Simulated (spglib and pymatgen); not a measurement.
# BaCdP2O7: a form to analyse

Space group P-1 (No. 2); a = 5.7405 Å, b = 7.1760 Å, c = 7.7748 Å, α = 78.42°, β = 89.42°, γ = 86.38°

| atom | site | symmetry | x | y | z |
|---|---|---|---|---|---|
| Ba | 2i | 1 | 0.2370 | 0.2355 | 0.4385 |
| Cd | 2i | 1 | 0.2109 | 0.3474 | 0.9010 |
| P | 2i | 1 | 0.7188 | 0.1685 | 0.0955 |
| P | 2i | 1 | 0.2804 | 0.7335 | 0.2968 |
| O | 2i | 1 | 0.4740 | 0.2608 | 0.1189 |
| O | 2i | 1 | 0.2316 | 0.0266 | 0.7893 |
| O | 2i | 1 | 0.9077 | 0.3127 | 0.1079 |
| O | 2i | 1 | 0.5086 | 0.6065 | 0.3096 |
| O | 2i | 1 | 0.0674 | 0.6092 | 0.3138 |
| O | 2i | 1 | 0.2671 | 0.8719 | 0.1044 |
| O | 2i | 1 | 0.7293 | 0.1385 | 0.5685 |

**Question.** Compute the powder pattern for Cu Kα1 radiation (λ = 1.54056 Å).

**Answer.** Simulated powder pattern, Cu Kα1, λ = 1.54056 Å (kinematic, ideal powder, no thermal factors, no anomalous dispersion; the 30 strongest lines at most, above 1 %, up to 2θ = 90°):

```
2θ (°)  d (Å)  I/Imax (%)             hkl
------  -----  ----------  --------------
18.82   4.711          21        (0 -1 1)
19.37   4.580          70           (110)
20.60   4.308          31        (1 -1 0)
23.34   3.808          19           (002)
24.23   3.670          19           (012)
24.97   3.564          22        (1 -1 1)
25.37   3.508          86           (020)
28.08   3.175          75        (-1 0 2)
28.15   3.168         100           (102)
28.46   3.133          24           (112)
28.98   3.078          16           (120)
29.27   3.049          45        (-1 1 2)
29.31   3.045          40           (121)
30.08   2.968          27        (0 -2 1)
30.96   2.886          34        (-1 2 1)
30.98   2.885          30           (022)
31.20   2.865          82           (200)
32.43   2.759          17        (1 1 -2)
37.88   2.373          25           (031)
39.28   2.292          48  (212)+(-2 0 2)
39.31   2.290          18           (220)
40.75   2.213          19        (1 2 -2)
42.07   2.146          19        (1 -2 2)
42.31   2.135          17        (2 1 -2)
43.55   2.077          15        (1 -1 3)
45.69   1.984          17        (-2 2 2)
46.49   1.952          20        (1 -3 1)
46.83   1.939          19           (014)
51.82   1.763          17           (124)
52.80   1.732          15        (-1 2 4)
```

Structure: Materials Project mp-6695, relaxed with DFT. Analysis: spglib and pymatgen, 0.01 Å.
